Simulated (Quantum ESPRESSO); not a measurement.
**Collinear magnetic orders of Ce3AlC with Quantum ESPRESSO**

Aim: find out which collinear order of Ce3AlC costs least.

Calculated with Quantum ESPRESSO 7.5; PBE with U = 6 eV on Ce f (atomic projectors); plane waves with SSSP 1.3 efficiency PBE potentials, no spin-orbit coupling.

This is a report of a sequence of runs, with most program output left out.

## Step 1: The starting structure

It takes space group Pm-3m (No. 221, cubic). The conventional cell has a = 4.987 Å, b = 4.987 Å, c = 4.987 Å, α = 90.00°, β = 90.00°, γ = 90.00°. Ce has 2 C at 2.49 Å and 4 Al at 3.53 Å and 8 Ce at 3.53 Å nearest. Nearest to Al lie 12 Ce at 3.53 Å. C has 6 Ce at 2.49 Å nearest. Farther neighbours are not listed.

The cell comes from Materials Project 2023-11-01, a database of computed structures, and need not be the stable phase.

## Step 2: Run 1, typed as ferro +++

The signs are those of the starting moments on the seeded atoms, the atoms that are given a moment.

pw.in reads:

```
&CONTROL
  calculation = 'scf'
  prefix = 'pwscf'
  outdir = './tmp'
  pseudo_dir = './pseudo'
  disk_io = 'nowf'
/
&SYSTEM
  ibrav = 0
  nat = 5
  ntyp = 3
  ecutwfc = 50
  ecutrho = 400
  nbnd = 32
  occupations = 'smearing'
  smearing = 'fd'
  degauss = 0.00734986
  nspin = 2
  starting_magnetization(1) = 0.0833
  starting_magnetization(2) = 0
  starting_magnetization(3) = 0
/
&ELECTRONS
  conv_thr = 1d-08
  electron_maxstep = 150
  mixing_beta = 0.3
/
ATOMIC_SPECIES
Ce    140.1160 Ce.paw.z_12.atompaw.wentzcovitch.v1.2.upf
Al     26.9815 Al.pbe-n-kjpaw_psl.1.0.0.UPF
C      12.0110 C.pbe-n-kjpaw_psl.1.0.0.UPF
CELL_PARAMETERS bohr
   9.4246430318    0.0000000000    0.0000000000
   0.0000000000    9.4246430318    0.0000000000
   0.0000000000    0.0000000000    9.4246430318
ATOMIC_POSITIONS crystal
Ce      0.0000000000    0.5000000000    0.5000000000
Ce      0.5000000000    0.0000000000    0.5000000000
Ce      0.5000000000    0.5000000000    0.0000000000
Al      0.0000000000    0.0000000000    0.0000000000
C       0.5000000000    0.5000000000    0.5000000000
K_POINTS automatic
6 6 6 0 0 0
HUBBARD {atomic}
U Ce-4f 6.0000
```

Run with:

```sh
$ OMP_NUM_THREADS=1 mpirun -n 4 pw.x -nk 4 -in pw.in > pw.out
```

The job ended after 5.4 min (4 MPI ranks of Intel Xeon Platinum 8375C at 2.90GHz (Ice Lake), shared host; peak memory 1.7 GiB; 22 min of CPU time).

Spin moment in the atom's sphere by atom:

```csv
atom,spin moment in the atom's sphere (μB)
Ce1,-0.526
Ce2,-0.526
Ce3,-0.526
Al4,0.035
C5,0.112
```

This step gave:

```
smearing term TS       : 0.3689 eV
magnetization          : -1.642 μB
absolute magnetization : 1.958 μB
final state            : ferromagnetic
```

## Step 3: Run 2 (ferri ++−)

pw.in reads:

```
&CONTROL
  calculation = 'scf'
  prefix = 'pwscf'
  outdir = './tmp'
  pseudo_dir = './pseudo'
  disk_io = 'nowf'
/
&SYSTEM
  ibrav = 0
  nat = 5
  ntyp = 4
  ecutwfc = 50
  ecutrho = 400
  nbnd = 31
  occupations = 'smearing'
  smearing = 'fd'
  degauss = 0.00734986
  nspin = 2
  starting_magnetization(1) = 0.0833
  starting_magnetization(2) = -0.0833
  starting_magnetization(3) = 0
  starting_magnetization(4) = 0
/
&ELECTRONS
  conv_thr = 1d-08
  electron_maxstep = 150
  mixing_beta = 0.3
/
ATOMIC_SPECIES
Ce1   140.1160 Ce.paw.z_12.atompaw.wentzcovitch.v1.2.upf
Ce2   140.1160 Ce.paw.z_12.atompaw.wentzcovitch.v1.2.upf
Al     26.9815 Al.pbe-n-kjpaw_psl.1.0.0.UPF
C      12.0110 C.pbe-n-kjpaw_psl.1.0.0.UPF
CELL_PARAMETERS bohr
   9.4246430318    0.0000000000    0.0000000000
   0.0000000000    9.4246430318    0.0000000000
   0.0000000000    0.0000000000    9.4246430318
ATOMIC_POSITIONS crystal
Ce1     0.0000000000    0.5000000000    0.5000000000
Ce1     0.5000000000    0.0000000000    0.5000000000
Ce2     0.5000000000    0.5000000000    0.0000000000
Al      0.0000000000    0.0000000000    0.0000000000
C       0.5000000000    0.5000000000    0.5000000000
K_POINTS automatic
6 6 6 0 0 0
HUBBARD {atomic}
U Ce1-4f 6.0000
U Ce2-4f 6.0000
```

Wall time 9.8 min (4 MPI ranks); peak memory 1.9 GiB.

Spin moment in the atom's sphere by atom:

```csv
atom,spin moment in the atom's sphere (μB)
Ce1,-0.909
Ce2,-0.909
Ce3,-0.909
Al4,0.026
C5,0.163
```

Numbers from this step:

```
smearing term TS       : 0.09760 eV
magnetization          : -2.909 μB
absolute magnetization : 3.335 μB
final state            : ferromagnetic
```

The typed signs were not kept.

## Step 4: Start 3: no spin polarisation

pw.in reads:

```
&CONTROL
  calculation = 'scf'
  prefix = 'pwscf'
  outdir = './tmp'
  pseudo_dir = './pseudo'
  disk_io = 'nowf'
/
&SYSTEM
  ibrav = 0
  nat = 5
  ntyp = 3
  ecutwfc = 50
  ecutrho = 400
  nbnd = 31
  occupations = 'smearing'
  smearing = 'fd'
  degauss = 0.00734986
/
&ELECTRONS
  conv_thr = 1d-08
  electron_maxstep = 150
  mixing_beta = 0.3
/
ATOMIC_SPECIES
Ce    140.1160 Ce.paw.z_12.atompaw.wentzcovitch.v1.2.upf
Al     26.9815 Al.pbe-n-kjpaw_psl.1.0.0.UPF
C      12.0110 C.pbe-n-kjpaw_psl.1.0.0.UPF
CELL_PARAMETERS bohr
   9.4246430318    0.0000000000    0.0000000000
   0.0000000000    9.4246430318    0.0000000000
   0.0000000000    0.0000000000    9.4246430318
ATOMIC_POSITIONS crystal
Ce      0.0000000000    0.5000000000    0.5000000000
Ce      0.5000000000    0.0000000000    0.5000000000
Ce      0.5000000000    0.5000000000    0.0000000000
Al      0.0000000000    0.0000000000    0.0000000000
C       0.5000000000    0.5000000000    0.5000000000
K_POINTS automatic
6 6 6 0 0 0
HUBBARD {atomic}
U Ce-4f 6.0000
```

Wall time 97 s (4 MPI ranks); peak memory 1.5 GiB.

This step gave:

```
smearing term TS : 0.3293 eV
final state      : non-magnetic (no spin polarisation)
```

## Step 5: Ranking

An order is kept where moments of 0.15 μB or more survive with the typed signs; meshes match where a doubled cell samples the same k points as the first cell.

Orders:

```csv
start,final state,typed order kept,energy over the lowest (meV a seeded atom),largest site moment (μB),net moment (μB a cell of the first run),mesh matched,CPU time (s)
ferro +++,ferromagnetic,yes,1277,0.5265,1.642,yes,1294
ferri ++-,ferromagnetic,no,0,0.909,2.909,yes,2346
no spin polarisation,non-magnetic,-,1193,0,0,yes,388.9
```

## Step 6: Fillings of the first corrected shells

```
    start  type  spin                         occupation numbers
ferro +++    Ce    up  0.004 0.005 0.005 0.010 0.023 0.023 0.040
ferro +++    Ce  down  0.004 0.009 0.009 0.015 0.210 0.210 0.237
ferro +++    Ce    up  0.004 0.005 0.005 0.010 0.023 0.023 0.040
ferro +++    Ce  down  0.004 0.009 0.009 0.015 0.210 0.210 0.237
ferri ++-   Ce1    up  0.003 0.003 0.003 0.004 0.013 0.013 0.022
ferri ++-   Ce1  down  0.003 0.003 0.003 0.006 0.011 0.012 0.971
ferri ++-   Ce1    up  0.003 0.003 0.003 0.004 0.013 0.013 0.022
ferri ++-   Ce1  down  0.003 0.003 0.003 0.006 0.011 0.012 0.971
```

## Step 7: Outcome

```
moments, largest by run                         : 0.527, 0.909, 0 μB
spread of the energies of the runs with moments : 1277 meV a seeded atom
```

In words: Under a U these runs seem to end in unlike orbital states: the fillings of their corrected shells differ, or their energies lie too far apart for exchange alone. The differences are then no exchange energies, and the ranking says little of the magnetic order. Seeding all runs from one set of occupation matrices is the usual remedy. Open 4f shells have many stationary orbital fillings, so the state need not be the lowest, and spin-only moments miss the orbital part. Energies are free energies at an electronic temperature of 1160 K, which lowers moments and differences where the moments are itinerant.

[Logs and program files are shortened in this print: banners, set-up blocks, solver, clock and traceback lines can be left out without a mark of their own.]

[Logs are printed without paths, hosts, clocks, repeated set-up lines and the standing remarks that a program may print on its own settings, such as how far it seeks lower states.]

[Hosts, paths, dates, database ids (printed as entryN), source tags and the programs' standing remarks are cut or masked in the printed files.]

[Where a cell is said to come from a database of computed structures, the database is the Materials Project.]
